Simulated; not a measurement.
Gas-phase reaction (SMILES): O[Si](O)(O)Br [bromo(trihydroxy)silane] → [O][Si](O)(O)Br + H atom; the H-O bond at the site shown breaks (other sites are not compared here).

Each molecule is optimised on its own at B3LYP-D3(BJ)/def2-TZVP, one conformer each, not searched for the lowest. Cores are frozen in the correlated levels unless marked. UHF or UKS for open shells. No spin-orbit coupling. Frozen are the shells of the preceding noble gas and the d and f shells that filled before the atom's block. Non-relativistic. CBS marks a two-point X^-3 extrapolation of the correlation energy; Hartree-Fock from the larger set. The bracket is a focal-point correction in the basis named. Thermal terms are rigid-rotor harmonic-oscillator values from B3LYP-D3(BJ) frequencies at 298.15 K and 1 atm. 1 Eh = 627.5095 kcal/mol. Atoms have translation alone. Electronic entropy comes from spin alone.

| species | E, RI-MP2/CBS(def2-TZVPP,def2-QZVPP)+[CCSD(T)-MP2]/def2-TZVPP (Eh) | E, B3LYP-D3(BJ)/def2-TZVPD (unnamed code + dftd3) (Eh) | H - E (Eh) | G - E (Eh) |
|---|---|---|---|---|
| O[Si](O)(O)Br | -3089.30531 | -3091.51855 | 0.05249 | 0.01282 |
| [O][Si](O)(O)Br | -3088.59831 | -3090.82249 | 0.04056 | 0.00027 |
| H atom | -0.49998 | -0.50215 | 0.00236 | -0.01065 |

**Question.** Work out ΔE and ΔH, ΔG, ΔS and the equilibrium constant at 298.15 K at the first level, then ΔH at the second.

**Answer.** 
1. ΔE = [(-3088.59831) + (-0.49998)] - [(-3089.30531)] = 0.20702 Eh = 129.9 kcal/mol at RI-MP2/CBS(def2-TZVPP,def2-QZVPP)+[CCSD(T)-MP2]/def2-TZVPP.
2. The terms H - E add up to -0.00957 Eh, so ΔH = (0.20702 + (-0.00957))×627.5095 = 123.9 kcal/mol.
3. The terms G - E add up to -0.02320 Eh, so ΔG = 115.3 kcal/mol, and ΔS = (-0.00957 - (-0.02320))×627509.5/298.15 = 28.7 cal/(mol K).
4. log10 K = -ΔG/(RT ln 10) = -84.5, with RT ln 10 = 1.3642 kcal/mol.
5. At B3LYP-D3(BJ)/def2-TZVPD the same steps give ΔE = 121.7 and ΔH = 115.7 kcal/mol, a shift of -8.2 from the first level.
6. These values are not checked against measurement here, since the tables used lack a sound gas-phase enthalpy of formation for at least one species.
